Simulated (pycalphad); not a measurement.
**Phase fractions of Al-86.8Zn (at.%)**

Computed with pycalphad from the COST 507 light-alloy database (1999), at 1 atm. These are 1990s assessments: newer ones move some temperatures and phases. Phase fractions are per mole of atoms.

```
T (K)  liquid  hcp (Zn)    fcc
-----  ------  --------  -----
690     1.000         -      -
650         -     0.659  0.341
610         -     0.671  0.329
570         -     0.690  0.310
530         -     0.864  0.136
490         -     0.865  0.135
450         -     0.866  0.134
410         -     0.866  0.134
370         -     0.867  0.133
```
